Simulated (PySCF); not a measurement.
Gas-phase reaction: 2 GeH4 + 2 F = 2 GeH3F + H2

Computed with PySCF (xtb for GFN2) and rigid-rotor harmonic-oscillator thermochemistry at 1 bar. † marks an energy on the PBE0/def2-TZVP geometry and frequencies; other levels use their own. 6-31G* has spherical d functions here. Open shells (unrestricted): F (multiplicity 2); the rest are closed-shell singlets. GFN2 has no spin-polarisation term. Spin-orbit splitting is ignored; it lowers the true energy and changes the entropy of F. B3LYP is the form with VWN-RPA correlation. Ge: all electrons, no relativistic terms.

PBE0/def2-SVP† gives ΔH°(298 K) = -733 kJ.

### Question
What do B3LYP/6-31G*, ωB97M-V/def2-TZVP†, GFN2-xTB give?

### Answer
B3LYP/6-31G*: -750 kJ; ωB97M-V/def2-TZVP†: -775 kJ; GFN2-xTB: -781 kJ. For scale, ΔH°(298 K) is -733 kJ at this level, -775 kJ at ωB97M-V/def2-TZVP†, and runs from -915 to -491 kJ over the 20 levels computed.
